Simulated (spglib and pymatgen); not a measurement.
## La$_{3}$AlN in Pm-3m

Space group Pm-3m (No. 221); a = b = c = 5.0975 Å, α = β = γ = 90.00°

```json
[
 {"atom": "La", "site": "3c", "symmetry": "4/mm.m", "x": "0.0000", "y": "0.5000", "z": "0.5000"},
 {"atom": "Al", "site": "1a", "symmetry": "m-3m", "x": "0.0000", "y": "0.0000", "z": "0.0000"},
 {"atom": "N", "site": "1b", "symmetry": "m-3m", "x": "0.5000", "y": "0.5000", "z": "0.5000"}
]
```

In a 2×2×2 supercell of the conventional cell, repeated periodically, the La atom at (0.0000, 0.5000, 0.5000) of the first cell is removed; no atom relaxes.

Task: Give the symmetry of the changed crystal and its independent sites.

Result: Tetragonal, point group 4/mmm (order 16, from 48), Pearson symbol tP39. Sites in one of the equivalent settings:

Space group P4/mmm (No. 123); a = 10.195 Å, b = 10.195 Å, c = 10.195 Å, α = 90.00°, β = 90.00°, γ = 90.00°

```csv
atom,site,symmetry,x,y,z
La,8s,.m.,0.0000,0.2500,0.2500
La,8t,.m.,0.2500,0.5000,0.2500
La,2f,mmm.,0.0000,0.5000,0.0000
La,1c,4/mmm,0.5000,0.5000,0.0000
La,1b,4/mmm,0.0000,0.0000,0.5000
La,2e,mmm.,0.0000,0.5000,0.5000
La,1d,4/mmm,0.5000,0.5000,0.5000
Al,4j,m.2m,0.2500,0.2500,0.0000
Al,4k,m.2m,0.2500,0.2500,0.5000
N,2g,4mm,0.0000,0.0000,0.2500
N,4i,2mm.,0.0000,0.5000,0.2500
N,2h,4mm,0.5000,0.5000,0.2500
```

Structure: Materials Project mp-4505, relaxed with DFT. Analysis: spglib and pymatgen, 0.01 Å.
